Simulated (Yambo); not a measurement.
Yambo run on LiYSe2 (space group R-3m, No. 166). The wavefunctions come from this Quantum ESPRESSO step (PBE, PseudoDojo stringent norm-conserving files, scalar-relativistic):

```
&CONTROL
  calculation = 'nscf'
  pseudo_dir = './pseudo'
  outdir = './out'
/
&SYSTEM
  ibrav = 0
  nat = 4
  ntyp = 3
  ecutwfc = 104.0
  ecutrho = 416.0
  occupations = 'fixed'
  force_symmorphic = .true.
  nbnd = 268
/
&ELECTRONS
  conv_thr = 4e-09
  diago_full_acc = .true.
  diago_thr_init = 1e-08
/
ATOMIC_SPECIES
Li 6.9400 Li.upf
Se 78.9710 Se.upf
Y 88.9058 Y.upf
CELL_PARAMETERS angstrom
  2.006256933843   1.158312980818   6.378533305000
 -2.006256933843   1.158312980818   6.378533305000
 -0.000000000000  -2.316625961636   6.378533305000
ATOMIC_POSITIONS crystal
Li   0.500000000000   0.500000000000   0.500000000000
Se   0.751806458900   0.751806458900   0.751806458900
Se   0.248193541100   0.248193541100   0.248193541100
Y   0.000000000000   0.000000000000   0.000000000000
K_POINTS automatic
4 4 4 0 0 0
```

Yambo input:

```
rim_cut
gw0
dyson
el_el_corr
HF_and_locXC
ppa
em1d
RandQpts= 1000000
RandGvec= 1 Ry
EXXRLvcs= 104 Ry
VXCRLvcs= 416 Ry
Chimod= "HARTREE"
% BndsRnXp
 21 | 266 |
%
NGsBlkXp= 12 Ry
% LongDrXp
 1.0 | 1.0 | 1.0 |
%
PPAPntXp= 27.2114 eV
% GbndRnge
 1 | 266 |
%
GTermKind= "BG"
DysSolver= "n"
ExtendOut
% QPkrange
 1 | 1 | 31 | 32 |
 3 | 3 | 31 | 32 |
 7 | 7 | 31 | 32 |
 13 | 13 | 31 | 32 |
%
```

k points by index: 1 = Γ, 3 = L, 7 = F, 13 = Z.

Table of the .qp output:

```
#    K-point    Band    Eo [eV]    E [eV]    E-Eo [eV]    Vxc [eV]    Vnlxc [eV]    Sc|Eo [eV]    Sc|E [eV]    dSc/dw|Eo [eV]    Re(Z)    Im(Z)
#
    1    31    0.000000    -0.704281    -0.704281    -14.23359    -16.44183    1.323118    1.503952    -6.985992    0.795713    -0.001397
    1    32    2.791768    3.388412    0.596644    -12.04541    -6.647787    -4.652577    -4.800974    -6.766277    0.800858    -0.001463
    3    31    -0.818988    -1.648031    -0.829044    -13.82029    -16.51155    1.645356    1.862220    -7.117144    0.792673    -0.001440
    3    32    2.113374    2.571303    0.457930    -11.71610    -6.961259    -4.185163    -4.296912    -6.638554    0.803880    -0.001394
    7    31    -1.218067    -2.070270    -0.852202    -13.22892    -16.00693    1.700638    1.925807    -7.188806    0.791021    -0.001523
    7    32    1.422905    1.770984    0.348079    -10.69187    -6.347042    -3.915068    -3.996752    -6.383545    0.809983    -0.001353
    13    31    -0.338061    -1.101511    -0.763450    -14.12866    -16.58493    1.495230    1.692823    -7.041811    0.794416    -0.001415
    13    32    2.768147    3.215956    0.447809    -11.36571    -6.485185    -4.324701    -4.432717    -6.561654    0.805711    -0.001403
```
(The two width columns are left out.) Convergence of these settings isn't established.

Spin-orbit coupling is not included.

Geometry relaxed with PBEsol.

The structure is a Materials Project entry; no match was found in the copy of COD used, and its stability was not checked.
